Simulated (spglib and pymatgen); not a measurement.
# GaAgSnSe4: one structure

```cif
data_Ag2Ga2Se8Sn2
_chemical_formula_sum 'Ga2 Ag2 Sn2 Se8'
_space_group_name_H-M_alt 'I-4'
_space_group_IT_number 82
_space_group_name_Hall 'I -4'
_cell_length_a 6.03834
_cell_length_b 6.03834
_cell_length_c 10.96899
_cell_angle_alpha 90.000
_cell_angle_beta 90.000
_cell_angle_gamma 90.000
loop_
_atom_site_label
_atom_site_type_symbol
_atom_site_symmetry_multiplicity
_atom_site_Wyckoff_symbol
_atom_site_fract_x
_atom_site_fract_y
_atom_site_fract_z
_atom_site_occupancy
Ga1 Ga 2 b 0.00000 0.00000 0.50000 1
Ag1 Ag 2 d 0.50000 0.00000 0.25000 1
Sn1 Sn 2 c 0.00000 0.50000 0.25000 1
Se1 Se 8 g 0.24394 0.25644 0.39066 1
```

Problem. Compute the powder pattern for Cu Kα radiation (λ = 1.54184 Å).

Solution. Simulated powder pattern, Cu Kα, λ = 1.54184 Å (kinematic, ideal powder, no thermal factors, no anomalous dispersion; the 30 strongest lines at most, above 1 %, up to 2θ = 90°):

| 2θ (°) | d (Å) | I/Imax (%) | hkl |
|---|---|---|---|
| 16.16 | 5.484 | 3.8 | (002) |
| 16.76 | 5.290 | 8.7 | (101) |
| 20.80 | 4.270 | 12 | (110) |
| 26.46 | 3.369 | 100 | (112) |
| 28.54 | 3.128 | 2.3 | (103) |
| 33.89 | 2.645 | 13 | (202) |
| 34.20 | 2.622 | 3.1 | (121)+(211) |
| 39.04 | 2.307 | 7.3 | (114) |
| 41.57 | 2.172 | 1.8 | (213)+(123) |
| 42.34 | 2.135 | 28 | (220) |
| 44.64 | 2.030 | 45 | (204) |
| 45.60 | 1.989 | 1.1 | (222) |
| 47.62 | 1.909 | 2.5 | (130)+(310) |
| 49.88 | 1.828 | 2.5 | (006) |
| 50.62 | 1.803 | 32 | (312)+(132) |
| 54.61 | 1.681 | 11 | (116) |
| 58.94 | 1.567 | 4.3 | (314)+(134) |
| 61.42 | 1.510 | 9.1 | (400) |
| 67.45 | 1.389 | 3.9 | (226) |
| 68.06 | 1.378 | 6.5 | (332) |
| 68.42 | 1.371 | 2.4 | (008) |
| 71.44 | 1.321 | 9.6 | (136)+(316) |
| 72.03 | 1.311 | 2.8 | (422)+(242) |
| 72.39 | 1.305 | 2.2 | (118) |
| 79.05 | 1.211 | 16 | (424)+(244) |
| 82.95 | 1.164 | 2.2 | (406) |
| 83.52 | 1.158 | 7.3 | (152)+(512) |
| 83.86 | 1.154 | 5.4 | (228) |
| 86.70 | 1.123 | 2.9 | (336) |
| 87.61 | 1.114 | 2.7 | (138)+(318) |

Structure: Materials Project mp-1224848, relaxed with DFT. Worked out with spglib and pymatgen to 0.01 Å.
